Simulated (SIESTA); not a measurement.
## Convergence study of the SCF threshold for NaI (I4mm, 2 atoms in the cell)

```
CELL_PARAMETERS angstrom
      0.00000     3.24471     3.24471
      3.24471     0.00000     3.24471
      3.24471     3.24471     0.00000
ATOMIC_POSITIONS crystal
  Na 0.00771 0.00771 0.99229
  I  0.50000 0.50000 0.50000
```

Level of theory: LDA PW92, numerical atomic orbitals TZP, PseudoDojo LDA standard norm-conserving potentials (rewritten from UPF to PSML) (SIESTA).

Base settings: XC.functional = LDA; XC.authors = PW92; potentials = PseudoDojo LDA standard; PAO.BasisSize = TZP; PAO.EnergyShift = 0.005 Ry; MeshCutoff = 400 Ry; kgrid.MonkhorstPack = 7 7 7; OccupationFunction = FD; ElectronicTemperature = 116.05 K; MaxSCFIterations = 150.

In this ladder: SCF.DM.Tolerance = default; SCF.DM.Converge = false; SCF.H.Converge = false; SCF.FreeE.Converge = true.

The mesh stays at the base's, so the ladder's end is converged at best in this setting alone.

Only quantities that move along the ladder and can be compared are tabulated.

The starting cell has typed, rounded lattice constants, without a prior relaxation at this level. Its lattice was rescaled by up to half a per cent. One atom was moved a little off its site on purpose. Spin-orbit coupling is off. Values carry the incompleteness of an atom-centred basis.

| SCF.FreeE.Tolerance | free energy less the last step's (meV/atom) | pressure (GPa) | gap on the mesh (eV) |
|---|---|---|---|
| 1.0E-01 eV | 8.95 | -1.33 | 3.559 |
| 1.0E-02 eV | 0.00 | -1.65 | 3.416 |
| 1.0E-03 eV | 0.00 | -1.65 | 3.416 |
| 1.0E-04 eV | 0.00 | -1.64 | 3.416 |
| 1.0E-05 eV | 0.00 | -1.64 | 3.416 |
| 1.0E-06 eV | 0.00 | -1.64 | 3.416 |
| 1.0E-07 eV | 0.00 | -1.64 | 3.416 |
| 1.0E-08 eV | 0.00 | -1.64 | 3.416 |
| 1.0E-10 eV | 0.00 | -1.64 | 3.416 |
| 1.0E-12 eV | 0.00 | -1.64 | 3.416 |

Coarsest SCF.FreeE.Tolerance that holds the free energy within 5 meV/atom of the last step, with all finer ones: 1.0E-02 eV; the step before is off by 8.9 meV/atom.

Coarsest SCF.FreeE.Tolerance that holds the pressure within 0.05 GPa of the last step, with all finer ones: 1.0E-02 eV; the step before is off by 0.32 GPa.

Coarsest SCF.FreeE.Tolerance that holds the gap on the mesh within 0.01 eV of the last step, with all finer ones: 1.0E-02 eV; the step before is off by 0.14 eV.
